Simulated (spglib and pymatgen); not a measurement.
Space group Pnma (No. 62); a = 11.7634 Å, b = 6.6687 Å, c = 5.3795 Å, α = β = γ = 90.00°

```tsv
atom	site	symmetry	x	y	z
Na	4a	-1	0.0000	0.0000	0.0000
Eu	4c	.m.	0.2224	0.7500	0.4986
Ge	4c	.m.	0.0951	0.2500	0.4421
O	4c	.m.	0.4554	0.2500	0.1800
O	4c	.m.	0.1065	0.2500	0.7666
O	8d	1	0.1690	0.0460	0.2909
```

### Question
Which reflections appear in the electron diffraction pattern down [111]?

### Answer
one of each Friedel pair, out to 0.64 1/Å (kinematic intensities, thin crystal, no double diffraction; above 0.5 % of the strongest):

```
hkl      g (1/Å)  d (Å)  I (%)
-------  -------  -----  -----
1 0 -1     0.204  4.892     44
0 1 -1     0.239  4.187     16
2 -1 -1    0.293  3.411    2.7
2 -2 0     0.345  2.901     41
1 -2 1     0.363  2.755     91
2 0 -2     0.409  2.446     25
1 1 -2     0.410  2.440     27
3 -2 -1    0.435  2.297    4.1
0 2 -2     0.478  2.094    100
2 -3 1     0.516  1.940    9.0
4 -2 -2    0.586  1.706    2.6
1 -3 2     0.590  1.696    9.1
4 -3 -1    0.594  1.684    3.9
2 1 -3     0.602  1.661    3.2
3 0 -3     0.613  1.631     20
1 2 -3     0.639  1.565     15
```

Coordinates from mp-1019727 of the Materials Project (computed, not measured). Analysis: spglib and pymatgen, 0.01 Å.
